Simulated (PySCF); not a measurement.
Gas-phase reaction: SiHCl2 + H = SiH2Cl2

Method: PySCF energies plus ideal-gas RRHO corrections (1 bar). † marks an energy on the PBE0/def2-TZVP geometry and frequencies. Open shells (unrestricted): SiHCl2 (multiplicity 2), H (multiplicity 2); the rest are closed-shell singlets. SiHCl2: computed as isolated molecules; such fragments, hydroxides, amides, oligomers or adducts are transient or little studied in the gas.

PBE0/def2-SVP† gives ΔH°(298 K) = -360 kJ.

Task: What do r2SCAN/def2-TZVP†, ωB97M-V/def2-TZVP†, PBE0/def2-QZVP† give?

Result: r2SCAN/def2-TZVP†: -362 kJ; ωB97M-V/def2-TZVP†: -385 kJ; PBE0/def2-QZVP†: -361 kJ. For scale, ΔH°(298 K) is -360 kJ at this level, -385 kJ at ωB97M-V/def2-TZVP†, and runs from -455 to -301 kJ over the 20 levels computed.
